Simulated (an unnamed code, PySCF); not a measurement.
Isomers of H4Si2: 1 is [SiH2]=[SiH2], 2 is [SiH][SiH3]; one conformer of each (the lowest of an xTB search), B3LYP-D3(BJ)/def2-TZVP minima.
Isomer 1 (charge 0, multiplicity 1):
```xyz
6

Si     1.07253     0.02753    -0.11886
Si    -1.07253    -0.02747     0.11887
H      1.82712     1.18693     0.40257
H      1.84031    -1.23316    -0.03709
H     -1.84045     1.23313     0.03707
H     -1.82697    -1.18696    -0.40257
```
Isomer 2 (charge 0, multiplicity 1, Z-matrix in Å and degrees):
```
Si
H 1 1.4846
H 1 1.4892 2 107.81
H 1 1.4894 2 107.79 3 -116.32
Si 1 2.3972 2 114.29 4 -121.60
H 5 1.5235 1 88.27 2 -179.66
```

No zero-point or thermal terms.

Rows in LANL2DZ, STO-3G carry no dispersion term and start afresh at each structure. LANL2DZ brings its own core potentials from Na on.

Codes used: the unnamed code with Gaussian orbitals; PySCF for LANL2DZ rows, STO-3G rows, the dispersion terms.

Task: One of these levels gives 50.7 kJ/mol for the electronic energy of isomer 2 less that of isomer 1. Which?
A. BLYP-D3(BJ)/def2-TZVPP
B. HF/STO-3G
C. revPBE-D4/def2-TZVPP
D. B3LYP/LANL2DZ

Result: D, B3LYP/LANL2DZ. The others give -108.4 (HF/STO-3G), 33.5 (BLYP-D3(BJ)/def2-TZVPP), 38.6 (revPBE-D4/def2-TZVPP)
